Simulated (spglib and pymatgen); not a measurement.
**K$_{2}$CO$_{3}$ in C2/c**

Space group C2/c (No. 15); a = 5.5959 Å, b = 10.0292 Å, c = 6.7060 Å, α = γ = 90.00°, β = 101.02°

| atom | site | symmetry | x | y | z |
|---|---|---|---|---|---|
| K | 4e | 2 | 0.0000 | 0.3345 | 0.2500 |
| K | 4a | -1 | 0.0000 | 0.0000 | 0.0000 |
| C | 4e | 2 | 0.0000 | 0.6676 | 0.2500 |
| O | 8f | 1 | 0.3276 | 0.1034 | 0.3131 |
| O | 4e | 2 | 0.0000 | 0.2031 | 0.7500 |

Do the factor-group analysis of the Γ-point phonons.

Point group 2/m, 12 atoms in the primitive cell, 36 modes. Γ = 6Ag + 9Bg + 9Au + 12Bu. Acoustic: Au + 2Bu. IR active: 8Au + 10Bu. Raman active: 6Ag + 9Bg. Silent: none. (Labels as in phonopy's character tables, standard setting.)

Structure: Materials Project mp-554072, relaxed with DFT. (spglib and pymatgen; tolerance 0.01 Å.)
